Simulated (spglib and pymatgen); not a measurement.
Space group Pnma (No. 62); a = 10.532 Å, b = 4.186 Å, c = 20.004 Å, α = β = γ = 90.00°

```tsv
atom	site	symmetry	x	y	z
Rb	4c	.m.	0.2119	0.2500	0.9599
Sn	4c	.m.	0.1809	0.7500	0.1517
Sn	4c	.m.	0.3981	0.2500	0.2586
Sn	4c	.m.	0.0215	0.2500	0.3757
As	4c	.m.	0.0273	0.2500	0.1240
As	4c	.m.	0.1193	0.2500	0.5721
As	4c	.m.	0.2371	0.7500	0.2815
```

Problem. List the spots of the zero-order Laue zone for the beam along [1 -1 0].

Solution. one of each Friedel pair, out to 0.43 1/Å (kinematic intensities, thin crystal, no double diffraction; above 0.5 % of the strongest):

```
hkl     g (1/Å)   d (Å)  I (%)
------  -------  ------  -----
002       0.100  10.002     30
004       0.200   5.001     28
112       0.276   3.626    3.0
1 1 -2    0.276   3.626    3.0
113       0.298   3.360     39
1 1 -3    0.298   3.360     39
006       0.300   3.334     36
114       0.326   3.071    4.8
1 1 -4    0.326   3.071    4.8
115       0.359   2.789     24
1 1 -5    0.359   2.789     24
116       0.395   2.532     18
1 1 -6    0.395   2.532     18
008       0.400   2.501     82
117       0.434   2.303     20
1 1 -7    0.434   2.303     20
```

Coordinates from mp-1192409 of the Materials Project (computed, not measured). By spglib and pymatgen, symprec 0.01 Å.
